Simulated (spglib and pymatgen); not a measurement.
LuPt3 in Pm-3m

```cif
data_LuPt3
_chemical_formula_sum 'Lu1 Pt3'
_space_group_name_H-M_alt 'Pm-3m'
_space_group_IT_number 221
_space_group_name_Hall '-P 4 2 3'
_cell_length_a 4.04579
_cell_length_b 4.04579
_cell_length_c 4.04579
_cell_angle_alpha 90.000
_cell_angle_beta 90.000
_cell_angle_gamma 90.000
loop_
_atom_site_label
_atom_site_type_symbol
_atom_site_symmetry_multiplicity
_atom_site_Wyckoff_symbol
_atom_site_fract_x
_atom_site_fract_y
_atom_site_fract_z
_atom_site_occupancy
Lu1 Lu 1 a 0.00000 0.00000 0.00000 1
Pt1 Pt 3 c 0.00000 0.50000 0.50000 1
```

Do the factor-group analysis of the Γ-point phonons.

Point group m-3m, 4 atoms in the primitive cell, 12 modes. Γ = 3T1u + T2u. Acoustic: T1u. IR active: 2T1u. Raman active: none. Silent: T2u. (Labels as in phonopy's character tables, standard setting.)

The structure is the DFT-relaxed one (GGA, GGA+U or r2SCAN) of Materials Project entry mp-790. By spglib and pymatgen, symprec 0.01 Å.
